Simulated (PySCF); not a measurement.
Gas-phase reaction: AlCl₃.NH₃ = AlHCl₂ + HCl + NH

Energies from PySCF, thermal terms from the rigid-rotor harmonic-oscillator model, ideal gas at 1 bar. † marks an energy on the PBE0/def2-TZVP geometry and frequencies; other levels use their own. Open shells (unrestricted): NH (multiplicity 3); the rest are closed-shell singlets. B3LYP is the form with VWN-RPA correlation. Adducts (AlCl₃.NH₃) have no counterpoise correction, and HF, PBE, BLYP, B3LYP and PBE0 lack dispersion. AlHCl₂: computed as isolated molecules; such fragments, hydroxides, amides, oligomers or adducts are transient or little studied in the gas.

HF/def2-TZVP† gives ΔH°(298 K) = 505 kJ.

### Question
What do B3LYP/def2-TZVP†, PBE/def2-SVP, ωB97M-V/def2-TZVP† give?

### Answer
B3LYP/def2-TZVP†: 653 kJ; PBE/def2-SVP: 712 kJ; ωB97M-V/def2-TZVP†: 695 kJ. For scale, ΔH°(298 K) is 505 kJ at this level, 695 kJ at ωB97M-V/def2-TZVP†, and runs from 505 to 800 kJ over the 19 levels computed.
